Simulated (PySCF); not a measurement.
Gas-phase reaction: i-Si₄H₁₀ + 6 C₃H₆ (cyclic) ⇌ 4 (CH₃)₃SiH + 3 C₂H₂ (acetylene)

Energies from PySCF, thermal terms from the rigid-rotor harmonic-oscillator model, ideal gas at 1 bar. † marks an energy on the PBE0/def2-TZVP geometry and frequencies; other levels use their own. 6-31G* has spherical d functions here. All species are closed-shell singlets. B3LYP is the form with VWN-RPA correlation. The harmonic model lacks anharmonicity and excited electronic states, which grow with temperature; levels with a mode under 35 cm⁻¹ are left out. Internal rotation in i-Si₄H₁₀, (CH₃)₃SiH is treated as a harmonic vibration of one conformer, which makes the entropy rough.

ΔH° and ΔS° at 298 K: B3LYP/def2-TZVP† -354 kJ, 96 J/K; HF/6-31G* -282 kJ, 89 J/K; HF/def2-TZVP† -378 kJ, 96 J/K.

Task: With the heat capacities included, give log10 K (1 bar) at 600, 800, 1400, 1600, 2000 K from B3LYP/def2-TZVP†, HF/6-31G*, HF/def2-TZVP†.

Result: 
```csv
T (K),B3LYP/def2-TZVP†,HF/6-31G*,HF/def2-TZVP†
600,36.8,30.3,38.9
800,29.8,24.8,31.4
1400,21.1,18.1,22.0
1600,19.6,17.1,20.4
2000,17.7,15.6,18.3
```
